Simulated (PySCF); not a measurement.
Gas-phase reaction: 3 (CH3)3SiH + C3H4 (propyne) ⇌ c-Si3H6 + 4 C3H7 (n-propyl)

Method: PySCF energies (xtb for GFN2) plus ideal-gas RRHO corrections (1 bar). † marks an energy on the PBE0/def2-TZVP geometry and frequencies; other levels use their own. MP2 and CCSD(T) freeze the core. Open shells (unrestricted): C3H7 (n-propyl) (multiplicity 2); the rest are closed-shell singlets. GFN2 has no spin-polarisation term. B3LYP is the form with VWN-RPA correlation. c-Si3H6: computed as isolated molecules; such fragments, hydroxides, amides, oligomers or adducts are transient or little studied in the gas. MP2 isn't extrapolated to the basis-set limit. CCSD(T) isn't extrapolated to the basis-set limit. Warning, point group unlike the PBE0 one: C3H7 (n-propyl) (GFN2-xTB).

| level | ΔH°(298 K), kJ |
|---|---|
| B3LYP/def2-TZVP† | 867 |
| BLYP/def2-TZVP† | 863 |
| CCSD(T)/def2-SVP† | (withheld) |
| GFN2-xTB | (withheld) |
| MP2/def2-SVP† | 884 |
| MP2/def2-TZVPP† | (withheld) |
| r2SCAN/def2-TZVP† | (withheld) |
| LDA/def2-TZVP† | 921 |
| ωB97M-V/def2-TZVP† | 940 |

Q: Complete the blanks.

A: 
- CCSD(T)/def2-SVP†, ΔH°(298 K), kJ: 820
- GFN2-xTB, ΔH°(298 K), kJ: 843
- MP2/def2-TZVPP†, ΔH°(298 K), kJ: 979
- r2SCAN/def2-TZVP†, ΔH°(298 K), kJ: 829
